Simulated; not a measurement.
# Unnamed-code run on a (111) slab of ZrO2 (cut from a parent of space group no. 225; 9 atoms in the cell): self-consistent single point

Level of theory: PBE, PAW files (plane waves; the unnamed code).

Input as run:

Input for the unnamed code:
```yaml
crystal:
  lattice:
    - [3.617169, 0.000000, 0.000000]
    - [1.808585, 3.132561, 0.000000]
    - [0.000000, 0.000000, 21.383480]
  atoms:
    - { symbol: O, position: [0.333333, 0.333333, 0.327356] }
    - { symbol: O, position: [0.000000, 0.000000, 0.396413] }
    - { symbol: O, position: [0.666667, 0.666667, 0.465471] }
    - { symbol: O, position: [0.333333, 0.333333, 0.534529] }
    - { symbol: O, position: [0.000000, 0.000000, 0.603587] }
    - { symbol: O, position: [0.666667, 0.666667, 0.672644] }
    - { symbol: Zr, position: [0.666667, 0.666667, 0.361882] }
    - { symbol: Zr, position: [0.000000, 0.000000, 0.499998] }
    - { symbol: Zr, position: [0.333333, 0.333333, 0.638114] }
basis:
  ecutwfc: 30.9 Ry
kpoints:
  mp_grid:
    grid: [7, 7, 1]
hamiltonian:
  xc: pbe
  pseudopotentials:
    paw: { folder: ./paw }
    kind: paw
scf:
  occupations:
    method: fermi_dirac
    width: 0.0007 Ry
output:
  forces: true
  eigenvalues: true
  stress: true
```

Output, abridged:

```
WARN the atoms were moved onto the symmetric positions of the space group found under crystal.symmetry.tolerance 1.0e-5 (fractional …
WARN dft: RAYON_NUM_THREADS=1 ignored (pool sized by the plan → 1); use --threads N
Pseudopotentials: kind: paw
Pseudopotential: O, paw, valence charge 6
Pseudopotential: Zr, paw, valence charge 12
Crystal: 9 atoms, lattice volume = 242.296 Å³
Basis set: ecut = 420.4159175005146 eV, 4667 PW (Γ), exchange–correlation on 50×50×288 points (8 copies of the dense FFT grid, shifted against one another)
Bands: 45, of which v1, the nominal top of the filled ones, is band 36 counted from 1 (35 counted from 0)
Symmetry: 12 space group operations
Space group: P-3m1 (ITA 164), of the structure as read, at distance tolerance 6.2e-5 Å
k-points: 8 of 49
Initial density: superposition of atomic densities (neutral atoms: chi_scale 0, normalization atom)
Initial wavefunctions: pseudopotential atomic-orbital guess
Eigensolver: davidson
Functional: x = pbe(κ = 0.804, μ = 0.2195149727645171), c = pbe(β = 0.06672455060314922)
SCF iter   1: F=—  HF=-15984.234506 eV  |F-HF|=—  |Δ(HF+E_count)|=         —  Δρ=1.36e-1  dr2=5.01e1  ethr=3.10e-3  ⟨swp⟩=8.1  Hψ=1672  notcnv=0
all-band conjugate gradients solve this SCF's bands
preconditioner: auto → Resta (q_TF=auto, 2.229 Å⁻¹)
SCF iter   2: F=—  HF=-15971.929867 eV  |F-HF|=—  |Δ(HF+E_count)|=    1.23e1  Δρ=7.61e-2  dr2=7.65e0  ethr=3.10e-3  ⟨swp⟩=4.0  Hψ=1071  notcnv=0  defer=12
SCF iter   3: F=—  HF=-15970.457047 eV  |F-HF|=—  |Δ(HF+E_count)|=    1.47e0  Δρ=2.09e-2  dr2=9.60e-1  ethr=3.10e-3  ⟨swp⟩=3.6  Hψ=712  notcnv=0  defer=8
SCF iter   4: F=—  HF=-15970.526501 eV  |F-HF|=—  |Δ(HF+E_count)|=   6.95e-2  Δρ=2.26e-2  dr2=1.25e0  ethr=1.33e-3  ⟨swp⟩=3.5  Hψ=627  notcnv=0  defer=8
SCF iter   5: F=—  HF=-15970.336279 eV  |F-HF|=—  |Δ(HF+E_count)|=   1.90e-1  Δρ=5.56e-3  dr2=1.00e-1  ethr=1.33e-3  ⟨swp⟩=3.1  Hψ=575  notcnv=0  defer=8
SCF iter   6: F=—  HF=-15970.311937 eV  |F-HF|=—  |Δ(HF+E_count)|=   2.43e-2  Δρ=1.14e-3  dr2=3.84e-3  ethr=1.39e-4  ⟨swp⟩=2.6  Hψ=592  notcnv=0  defer=8
SCF iter   7: F=—  HF=-15970.312660 eV  |F-HF|=—  |Δ(HF+E_count)|=   7.23e-4  Δρ=5.18e-4  dr2=1.43e-3  ethr=5.34e-6  ⟨swp⟩=4.5  Hψ=798  notcnv=0  defer=8
SCF iter   8: F=—  HF=-15970.312408 eV  |F-HF|=—  |Δ(HF+E_count)|=   2.52e-4  Δρ=1.83e-4  dr2=6.51e-5  ethr=1.98e-6  ⟨swp⟩=3.0  Hψ=572  notcnv=0  defer=8
SCF iter   9: F=—  HF=-15970.312917 eV  |F-HF|=—  |Δ(HF+E_count)|=   5.08e-4  Δρ=2.45e-4  dr2=1.41e-4  ethr=9.04e-8  ⟨swp⟩=3.6  Hψ=866  notcnv=0  defer=8
SCF iter  10: F=—  HF=-15970.312886 eV  |F-HF|=—  |Δ(HF+E_count)|=   3.10e-5  Δρ=3.31e-5  dr2=2.31e-6  ethr=9.04e-8  ⟨swp⟩=2.0  Hψ=543  notcnv=0  defer=8
SCF iter  11: F=—  HF=-15970.312885 eV  |F-HF|=—  |Δ(HF+E_count)|=   5.46e-7  Δρ=8.72e-6  dr2=1.02e-7  ethr=3.21e-9  ⟨swp⟩=2.4  Hψ=662  notcnv=0  defer=8
SCF iter  12: F=-15970.312885 eV  HF=-15970.312885 eV  |F-HF|=2.73e-9  |Δ(HF+E_count)|=   1.30e-7  Δρ=2.70e-6  dr2=1.48e-8  ethr=1.39e-10  ⟨swp⟩=18.2  Hψ=1967  notcnv=0
SCF 1 converged in 12 iterations: F = -15970.312885 eV  dr2 = 1.48e-8
SCF converged after 12 iterations
Free energy (F): -15970.312885 eV
Harris-Foulkes:  -15970.312885 eV  (|F-HF|=2.73e-9)
Internal energy: -15970.312885 eV  (E = F + TS)
E sigma→0 (E₀):  -15970.312885 eV
Fermi energy:    2.858020 eV
--- Per-component energies (eV) ---
  E_band       = -957.209377
  E_kinetic    = 1954.101390
  E_local      = -55662.026444  (includes V_loc(G=0)·N_el)
  E_nonlocal   = 527.290306
  E_hartree    = 26930.760982
  E_xc         = -896.638452
  E_vxc        = -1100.198938  (∫ρ·V_xc dr)
  E_paw        = -9863.853498  (= ΣΔE_a)
  E_vpaw       = -537.908987  (= ΣTr[D̂ρ^β])
  E_aug_tail   = 0.004595  (compensation charges beyond the density's cutoff)
  E_ewald      = 21040.048236
  E_smearing   = -0.000000  (= −TS)
  E_closure    = -0.000000  (closes the sum)
  Σ components = -15970.312885   (vs F -15970.312885, Δ=0.00e0)
--- Forces (eV/Å), atoms counted from 1 ---
  atom   1  O     -0.00000000    -0.00000000    -0.55954330
  atom   2  O     -0.00000000     0.00000000     0.30774043
  atom   3  O      0.00000000    -0.00000000    -0.39594124
  atom   4  O     -0.00000000     0.00000000     0.39594124
  atom   5  O      0.00000000    -0.00000000    -0.30774043
  atom   6  O      0.00000000     0.00000000     0.55954330
  atom   7  Zr    -0.00000000     0.00000000     0.85590764
  atom   8  Zr     0.00000000     0.00000000     0.00000000
  atom   9  Zr     0.00000000    -0.00000000    -0.85590764
  max |Σ_I F_I| component: 9.25e-18 eV/Å
--- Stress (GPa, compression-positive) ---
       -4.749578      -0.000000      -0.000000
       -0.000000      -4.749578      -0.000000
       -0.000000      -0.000000      -1.126484
  P = ⅓ Tr σ = -3.5419 GPa (-35.419 kbar)
  The stress holds the Pulay correction. Without it, at fixed plane waves, as pw.x and ABINIT print it: P = -3.7130 GPa
--- Band table (eV; the first three rows and the last of 8) ---
  k-point 0: bands = ["-47.0117", "-46.9968", "-46.9814", "-25.3749", "-25.1721", "-24.9223", "-24.8818", "-24.8818", "-24.7851", "-24.7851", "-24.7795", "-24.7795", "-16.6789", "-15.8796", "-15.7946", "-14.8601", "-14.2017", "-14.0946", "-3.7554", [...]
  k-point 1: bands = ["-47.0051", "-46.9916", "-46.9774", "-25.3466", "-25.1817", "-24.9672", "-24.9498", "-24.8987", "-24.8794", "-24.8472", "-24.8002", "-24.7934", "-16.4565", "-15.6963", "-15.6130", "-14.9728", "-14.3184", "-14.2313", "-3.5855", [...]
  k-point 2: bands = ["-46.9895", "-46.9798", "-46.9689", "-25.3261", "-25.2600", "-25.1179", "-25.0844", "-25.0200", "-24.9361", "-24.9017", "-24.8338", "-24.8245", "-15.9958", "-15.4461", "-15.3031", "-15.0803", "-14.4664", "-14.4280", "-3.5717", [...]
  k-point 7: bands = ["-46.9686", "-46.9666", "-46.9627", "-25.3495", "-25.2630", "-25.2170", "-25.1697", "-25.0586", "-25.0448", "-25.0082", "-25.0005", "-24.9026", "-15.4798", "-15.4216", "-15.2258", "-14.9765", "-14.4059", "-14.4051", "-3.5067", [...]
```

The run converged in 12 iterations.

The starting cell has typed, rounded lattice constants, without a prior relaxation at this level. The slab is cut from that crystal, and its faces are unrelaxed. Its lattice was rescaled by up to half a per cent. Spin polarisation is off, though cut faces can carry moments; a gap of a slab can lie between surface states.
